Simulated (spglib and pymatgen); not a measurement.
## Rb5Hg19: one structure

```
Rb5Hg19
1.0
   -5.92239     5.92239     5.44416
    5.92239    -5.92239     5.44416
    5.92239     5.92239    -5.44416
Rb Hg
5 19
Cartesian
  0.00000   0.00000   5.44416
  2.10600   4.53667   5.44417
  3.81639   1.38572   0.00000
  1.38572   8.02840   0.00000
  4.53667  -2.10600   5.44416
  7.26938   2.40153   1.49279
 -1.34699   3.52086   3.95137
  3.52086   1.34699   6.93696
  2.40153   4.57541  -1.49279
 -1.34699   3.52086   6.93696
  7.26938   2.40153  -1.49279
  2.40153   4.57541   1.49279
  3.52086   1.34699   3.95137
  0.00000   5.92239   2.72208
  5.92239   0.00000   2.72208
  0.94841   2.03493   8.50019
  4.97398   3.88746  -3.05603
  3.88746   6.87081   3.05603
  2.03493  -0.94841   2.38814
  4.97398   3.88746   3.05603
  0.94841   2.03493   2.38814
  2.03493  -0.94841   8.50019
  3.88746   6.87081  -3.05603
  0.00000   0.00000   0.00000
```

Problem. Give the reciprocal lattice vectors (with 2π) and the volume of the Brillouin zone.

Solution. rows in 1/Å:
```
0.0000  0.5305  0.5771
0.5305  0.0000  0.5771
0.5305  0.5305  0.0000
```

Zone volume 0.3248 Å⁻³.

Problem. Reduce the Γ-centred 4×4×4 Monkhorst–Pack mesh by symmetry and time reversal: how many points are left?

Solution. 14 of 64.

The structure is the DFT-relaxed one (GGA, GGA+U or r2SCAN) of Materials Project entry mp-31472. (spglib and pymatgen; tolerance 0.01 Å.)
